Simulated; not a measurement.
# Stack of Sc2CS2 MXene under Ta2CCl2 MXene, unshifted in a perpendicular field, part 3 of 3

What dipole does a perpendicular field induce in the stack of Sc2CS2 MXene under Ta2CCl2 MXene, unshifted? A positive field points along +c.

Plane-wave DFT, r2SCAN-D4, built-in PAW.

So far. Step 6 (Atoms held, field 0.15 V/Å): The dipole is 0.312 e·Å, 0.131 e·Å from its value without field. Step 7 (Single point, field 0.25 V/Å): The dipole is 0.399 e·Å, 0.218 e·Å from its value without field.

## Step 8: Atoms held, field -0.25 V/Å

File input.yaml:

```yaml
crystal:
  lattice:
    - [3.4071463402, 0.0, 0.0]
    - [-1.7035731701, 2.950675285, 0.0]
    - [0.0, 0.0, 32.1622105585]
  atoms:
    - { symbol: S, position: [0.3333333333, 0.6666666667, 0.2798315117] }
    - { symbol: Sc, position: [0.6666666667, 0.3333333333, 0.3267461794] }
    - { symbol: C, position: [0.0, 0.0, 0.3690194381] }
    - { symbol: Sc, position: [0.3333333333, 0.6666666667, 0.4112060518] }
    - { symbol: S, position: [0.6666666667, 0.3333333333, 0.4583956927] }
    - { symbol: Cl, position: [0.3333333333, 0.6666666667, 0.5492788761] }
    - { symbol: Ta, position: [0.6666666667, 0.3333333333, 0.6030268272] }
    - { symbol: C, position: [0.0, 0.0, 0.6343104651] }
    - { symbol: Ta, position: [0.3333333333, 0.6666666667, 0.6646302402] }
    - { symbol: Cl, position: [0.6666666667, 0.3333333333, 0.7201684883] }
kpoints:
  mp_grid: { grid: [18, 18, 1] }
  band_path:
    path: [[0, 0, 0], [0.5, 0, 0], [0.33333333, 0.33333333, 0], [0, 0, 0]]
    npoints: 16
hamiltonian:
  xc: r2scan
  dispersion: d4
scf:
  occupations: { method: fermi_dirac, width: 0.05 }
  convergence: { dr2_threshold: 1.0e-10 }
efield:
  axis: 3
  dipole_correction: true
  ramp_position: 0.9602
  ramp_width: 0.0787
  amplitude: -0.25
output:
  dos: { projected: true, e_range: [-6, 5] }
  bader: true
  write_potential: true
  write_density: true
  volumetric_format: npy
  elf: true
```

Command:

```
> dft run input.yaml --threads 8 --pin off --max-ram 12288MiB --backend cpu --events-out ev --progress --plain --runs-dir out
```

Numbers of over 12 decimals in the logs are rounded to 6 here.

What it wrote:

```text
[...]
Crystal: 10 atoms, lattice volume = 323.339 Å³
Basis set: ecut = 500 eV, 8253 PW (Γ), exchange–correlation on 100×100×960 points (64 copies of the dense FFT grid, shifted against one another)
Bands: 51, of which v1, the nominal top of the filled ones, is band 41 counted from 1 (40 counted from 0)
Symmetry: 6 space group operations
[...]
--- Bader charges: 10 sites ---
  site symbol  charge [e]  shift [e]
     0      S     -0.8742     0.0003
     1     Sc      1.7465     0.0006
     2      C     -1.7326     0.0006
     3     Sc      1.7566     0.0006
     4      S     -0.9879     0.0003
     5     Cl     -0.6451     0.0017
     6     Ta      1.7213     0.0032
     7      C     -1.9529     0.0026
     8     Ta      1.6680     0.0026
     9     Cl     -0.6997     0.0014
  estimated error of the sums over rays = 8.6e-4 e
[key lines of the parts left out:]
SCF converged after 15 iterations
Free energy (F): -28662.783482 eV
Fermi energy:    2.748368 eV
Dipole field:    D = -0.020497 V/Å  (p = -0.036626 e·Å, saw-weighted, corrected)
```

Run time: 38 s. Hardware: 8 threads of INTEL XEON PLATINUM 8581C at 2.10GHz (Emerald Rapids), shared host; peak memory 2.3 GiB.

The dipole is -0.0366 e·Å, -0.218 e·Å from its value without field.

## Step 9: Response, atoms held

This step: plane-wave DFT, r2SCAN-D4, built-in PAW; response to a field along the normal, atoms held.

The dipoles give the slope, and the difference of two potentials shows where the field is screened.

Numbers from this step:

```
equivalent conductor thickness p/(ε₀AE) : 15.69 Å
distance between the outer atoms        : 14.16 Å
```

The dipole of the cell by applied field:

```
applied field (V/Å)  dipole of the cell (e·Å)
             -0.250                   -0.0366
             -0.030                     0.155
              0.000                     0.181
              0.030                     0.207
              0.150                     0.312
              0.250                     0.399
```

Local field over the applied field, running mean. From the potentials at -0.03 and 0.03 V/Å; running mean over 2.5 Å. Local field over applied field against z:

z (Å), local field over applied field and a bar from the least value:
```
        5      0.999 ##############################
        6      0.981 #############################
        7      0.848 ##########################
        8      0.515 ################
        9      0.161 #####
       10      0.018 #
       11      0.009 
       12      0.014 #
       13     -0.001 
       14     -0.004 
       15      0.004 
       16      0.014 #
       17      0.015 #
       18      0.007 
       19     -0.002 
       20     -0.001 
       21      0.065 ##
       22      0.119 ####
       23      0.234 #######
       24      0.509 ###############
       25      0.835 #########################
       26      0.979 #############################
       27      0.998 ##############################
```

Electrons, planar mean, per unit field. Table of induced electron density by z:

```
z (Å)  induced electron density (e/Å³ per V/Å)
  4.5                                   1.2e-6
  5.0                                   4.9e-6
  5.5                                   1.9e-5
  6.0                                   7.3e-5
  6.5                                   2.6e-4
  7.0                                   8.3e-4
  7.5                                  0.00214
  8.0                                  0.00371
  8.5                                  0.00270
  9.0                                   9.1e-4
  9.5                                   8.6e-4
 10.0                                  -3.0e-4
 10.5                                  -6.1e-4
 11.0                                   7.9e-5
 11.5                                   3.7e-4
 12.0                                  -2.0e-4
 12.5                                   1.4e-4
 13.0                                   1.7e-4
 13.5                                   5.2e-5
 14.0                                  -1.2e-4
 14.5                                  -8.9e-5
 15.0                                  -4.7e-6
 15.5                                  -1.1e-4
 16.0                                  -9.5e-5
 16.5                                   1.5e-5
 17.0                                   1.0e-4
 17.5                                   8.0e-5
 18.0                                   1.1e-5
 18.5                                   1.3e-5
 19.0                                   8.3e-5
 19.5                                   1.2e-6
 20.0                                   1.7e-4
 20.5                                  -2.2e-4
 21.0                                  -5.8e-4
 21.5                                 -0.00157
 22.0                                   8.0e-5
 22.5                                  0.00106
 23.0                                  -4.9e-4
 23.5                                 -0.00205
 24.0                                 -0.00377
 24.5                                 -0.00239
 25.0                                  -9.2e-4
 25.5                                  -2.8e-4
 26.0                                  -7.8e-5
 26.5                                  -2.1e-5
 27.0                                  -5.6e-6
 27.5                                  -1.4e-6
```

By hand: between -0.03 and 0.03 V/Å the dipole changes by 0.05230 e·Å, a slope of 0.8716 e·Å²/V. A perfect conductor of thickness t has p = ε₀AEt, so t = 180.95 × 0.8716 / 10.053 = 15.69 Å (e/ε₀ = 180.95 V·Å, A in Å²).

The induced dipole is that of a conductor 15.69 Å thick.

## Step 10: A changed input

This step: plane-wave DFT, r2SCAN-D4, built-in PAW.

A run with a changed input: it repeats the earlier run at 0.03 V/Å with scf.occupations.method from fermi_dirac to methfessel_paxton and scf.occupations.width from 0.05 to 0.15.

input.yaml, as its differences from that of step 8:

```diff
@@ -25,3 +25,3 @@
 scf:
-  occupations: { method: fermi_dirac, width: 0.05 }
+  occupations: { method: methfessel_paxton, width: 0.15 }
   convergence: { dr2_threshold: 1.0e-10 }
@@ -30,8 +30,6 @@
   dipole_correction: true
-  ramp_position: 0.9602
-  ramp_width: 0.0787
-  amplitude: -0.25
+  ramp_position: 0.97
+  ramp_width: 0.06
+  amplitude: 0.03
 output:
-  dos: { projected: true, e_range: [-6, 5] }
-  bader: true
   write_potential: true
@@ -39,2 +37 @@
   volumetric_format: npy
-  elf: true
```

What it wrote:

```text
[...]
Crystal: 10 atoms, lattice volume = 323.339 Å³
Basis set: ecut = 500 eV, 8253 PW (Γ), exchange–correlation on 100×100×960 points (64 copies of the dense FFT grid, shifted against one another)
Bands: 51, of which v1, the nominal top of the filled ones, is band 41 counted from 1 (40 counted from 0)
Symmetry: 6 space group operations
[...]
k-points: 37 of 324 (time reversal used)
[...]
SCF iter   1: F=—  HF=-28662.671982 eV  |F-HF|=—  |Δ(HF+E_count)|=         —  Δρ=7.86e-3  dr2=8.17e-1  dr2_τ=2.89e-1  ethr=1.77e-3  p=0.116 e·Å  D=6.52e-2 V/Å  ΔV_dip=-2.10 eV  dr2_dipole=3.98e-1  V_vac-E_F(+/−)=5.84/7.05 eV  ⟨swp⟩=8.3  Hψ=9103  notcnv=0  defer=2
[...]
SCF iter  12: F=-28662.792422 eV  HF=-28662.792422 eV  |F-HF|=6.88e-10  |Δ(HF+E_count)|=   1.25e-9  S|Δr|=    0.00e0  Δρ=9.29e-8  dr2=5.63e-11  dr2_τ=3.13e-12  ethr=1.00e-12  p=0.208 e·Å  D=1.16e-1 V/Å  ΔV_dip=-3.75 eV  dr2_dipole=1.50e-12  V_vac-E_F(+/−)=4.06/6.92 eV  ⟨swp⟩=18.0  Hψ=7261  notcnv=0
SCF 1 converged in 12 iterations: F = -28662.792422 eV  dr2 = 5.63e-11
[...]
SCF converged after 12 iterations
Stability not checked: this state was not tested for a lower state beside it, because cold or Methfessel-Paxton smearing, or corrected tetrahedra, fill the levels in a way that the test cannot read (fill_not_monotonic; see scf.lower_state_search)
Free energy (F): -28662.792422 eV
[...]
Internal energy: -28662.796251 eV  (E = F + TS)
E sigma→0 (E₀):  -28662.793380 eV
Entropy (-TS):   0.003828 eV (0.383 meV/atom)
Fermi energy:    2.716258 eV
Dipole field:    D = 0.116446 V/Å  (p = 0.208076 e·Å, saw-weighted, corrected)
Work function:   not extracted (applied field tilts the vacuum); planar V_es + V_field profile in the machine report
[...]
--- Band table (eV; the first three rows and the last of 37) ---
  k-point 0: bands = [... 37 lower, 2.6464, 2.6464, 3.1826, 3.2251, 3.8321, 4.1687, 4.1687, 4.4517, ... 6 higher]
  k-point 1: bands = [... 37 lower, 2.3906, 2.6303, 3.2035, 3.3040, 3.8709, 3.9145, 4.0639, 4.4589, ... 6 higher]
  k-point 2: bands = [... 37 lower, 1.9382, 2.5819, 3.1320, 3.2949, 3.3884, 3.8175, 3.8664, 4.4827, ... 6 higher]
  k-point 36: bands = [... 37 lower, 1.5980, 1.6835, 1.7460, 1.7680, 1.8955, 2.0088, 5.1076, 5.2039, ... 6 higher]
```

Run time: 23 s. Hardware: 8 threads; peak memory 2.1 GiB; 2.8 min of CPU time.

Numbers from this step:

```yaml
energy_at_zero_smearing: -28662.7934 eV
dipole_along_the_normal: 0.2081 e·Å
```

Electronic bands along the path, in eV, zero at the Fermi level:

```
  point  band 37  band 38  band 39  band 40  band 41  band 42  band 43  band 44
      Γ    -0.94    -0.07    -0.07     0.47     0.51     1.12     1.45     1.45
halfway    -1.03    -0.85    -0.68    -0.37     0.16     0.30     0.48     1.36
      M    -1.22    -1.06    -0.65    -0.31     0.25     0.58     1.27     1.71
halfway    -1.41    -1.29    -0.94    -0.81    -0.48    -0.17     0.43     2.26
      K    -1.58    -1.12    -1.03    -0.97    -0.95    -0.82    -0.71     2.39
halfway    -1.57    -0.91    -0.72    -0.55    -0.33     0.12     0.89     1.42
      Γ    -0.94    -0.07    -0.07     0.47     0.51     1.12     1.45     1.45
```

```
                     quantity  this run  earlier run  difference
dipole along the normal (e·Å)    0.2081       0.2074      6.5e-4
```

The dipole moves by under 0.5 % or 5e-5 e·Å.

Of the bands kept, 4 cross the Fermi level on this path.

## Step 11: A changed input

Another changed input: it repeats the earlier run at 0.03 V/Å with scf.occupations.width from 0.05 to 0.2 and basis.ecutwfc to 22.0 Ry.

input.yaml, as its differences from that of step 10:

```diff
@@ -25,3 +25,3 @@
 scf:
-  occupations: { method: methfessel_paxton, width: 0.15 }
+  occupations: { method: fermi_dirac, width: 0.2 }
   convergence: { dr2_threshold: 1.0e-10 }
@@ -37 +37,3 @@
   volumetric_format: npy
+basis:
+  ecutwfc: "22.0 Ry"
```

What it wrote:

```text
Warning: basis.ecutwfc = 299.325248705868 eV is below the records' recommended 500 eV, and the density's cutoff is lower with it unless basis.ecutrho_ratio is high enough to keep the records' density cutoff: compare with a run at a higher cutoff
band count auto-derived: 54 (N_el = 82.0; filled up to band 41; 51 by the electrons, moments and atoms)
[...]
Crystal: 10 atoms, lattice volume = 323.339 Å³
Basis set: ecut = 299.325248705868 eV, 3823 PW (Γ), exchange–correlation on 80×80×768 points (64 copies of the dense FFT grid, shifted against one another)
Bands: 54, of which v1, the nominal top of the filled ones, is band 41 counted from 1 (40 counted from 0)
Symmetry: 6 space group operations
[...]
k-points: 37 of 324 (time reversal used)
[...]
SCF iter   1: F=—  HF=-28662.542874 eV  |F-HF|=—  |Δ(HF+E_count)|=         —  Δρ=8.57e-3  dr2=8.20e-1  dr2_τ=2.78e-1  ethr=1.77e-3  p=0.116 e·Å  D=6.52e-2 V/Å  ΔV_dip=-2.10 eV  dr2_dipole=5.44e-2  V_vac-E_F(+/−)=5.79/7.00 eV  ⟨swp⟩=8.1  Hψ=9754  notcnv=0
[...]
SCF iter  12: F=-28662.686600 eV  HF=-28662.686600 eV  |F-HF|=1.60e-9  |Δ(HF+E_count)|=   1.32e-8  Δρ=6.15e-8  dr2=2.34e-11  dr2_τ=1.80e-12  ethr=1.00e-12  p=0.198 e·Å  D=1.11e-1 V/Å  ΔV_dip=-3.57 eV  dr2_dipole=2.71e-12  V_vac-E_F(+/−)=4.14/6.82 eV  ⟨swp⟩=10.3  Hψ=8026  notcnv=0
SCF 1 converged in 12 iterations: F = -28662.686600 eV  dr2 = 2.34e-11
[...]
SCF converged after 12 iterations
Free energy (F): -28662.686600 eV
[...]
Internal energy: -28662.126984 eV  (E = F + TS)
E sigma→0 (E₀):  -28662.406792 eV
Entropy (-TS):   -0.559616 eV (-55.962 meV/atom)
Fermi energy:    2.727098 eV
Dipole field:    D = 0.110899 V/Å  (p = 0.198163 e·Å, saw-weighted, corrected)
Work function:   not extracted (applied field tilts the vacuum); planar V_es + V_field profile in the machine report
[...]
--- Band table (eV; the first three rows and the last of 37) ---
  k-point 0: bands = [... 37 lower, 2.5586, 2.5586, 3.1233, 3.2957, 3.9074, 4.1097, 4.1097, 4.5234, ... 9 higher]
  k-point 1: bands = [... 37 lower, 2.3068, 2.5425, 3.2384, 3.2776, 3.8540, 3.9481, 4.0046, 4.5307, ... 9 higher]
  k-point 2: bands = [... 37 lower, 1.8584, 2.4942, 3.2021, 3.2369, 3.3266, 3.7570, 3.9391, 4.5545, ... 9 higher]
  k-point 36: bands = [... 37 lower, 1.5409, 1.6803, 1.7581, 1.8427, 1.9535, 1.9562, 5.1823, 5.2802, ... 9 higher]
```

Wall time 11 s (8 threads); peak memory 1.3 GiB.

```
                     quantity  this run  earlier run  difference
dipole along the normal (e·Å)    0.1982       0.2074     -0.0093
```

It moves by -0.00927 e·Å.

The change shows in the results, which are not taken further.

## Step 12: Outcome

```
gap without field                          : none
work function, upper face                  : 3.86 eV
step between the vacuum levels             : -3.26 eV
equivalent conductor thickness, atoms held : 15.7 Å
```

The induced dipole equals that of a perfect conductor 15.69 Å thick, while the outer atoms lie 14.16 Å apart. The two faces differ: the vacuum level above lies 3.26 eV lower than the one below. There is no gap over 0.03 eV, with or without the field. The main runs have no spin polarisation; a magnetic state could lie lower and would change these results. Spin-orbit coupling is left out, which matters for the bands of elements this heavy. The MXene's terminations sit over the metal atoms of its far layer; the site over carbon or nitrogen, which some compounds prefer, was not run.

[Logs are printed without paths, hosts, clocks, repeated set-up lines and the standing remarks that a program may print on its own settings, such as how far it seeks lower states.]

[Hosts, paths, dates, database ids (printed as entryN), source tags and the programs' standing remarks are cut or masked in the printed files.]

[Maps of the electrostatic potential energy from the program leave out the sawtooth potential of an applied field or a dipole correction, so their vacuum need not be flat; planar profiles and work functions include it.]
